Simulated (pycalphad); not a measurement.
All values are pycalphad results on the COST 507 light-alloy database (1999) (1 atm), not direct measurements. The database dates from 1999; later assessments differ in places, in temperatures and in the compounds included. Phase fractions are per mole of atoms. Kinetics are ignored, which matters at the lower temperatures.

Q: Give the equilibrium state of Ti-1.45Mn (at.%) at 327 °C.

A: HCP_A3, fraction 0.972, with 0.05 Mn at.%; ALPHA_TIMN, fraction 0.028, with 50.0 Mn at.%.

Q: Give the equilibrium state of Ti-1.45Mn (at.%) at 627 °C.

A: HCP_A3, fraction 0.921, with 0.46 Mn at.%; BCC_A2, fraction 0.079, with 13.1 Mn at.%.

Database names, with the compositions (at.%) that they take in these runs: ALPHA_TIMN: Ti 50 Mn 50. BCC_A2 is bcc; HCP_A3 is hcp.
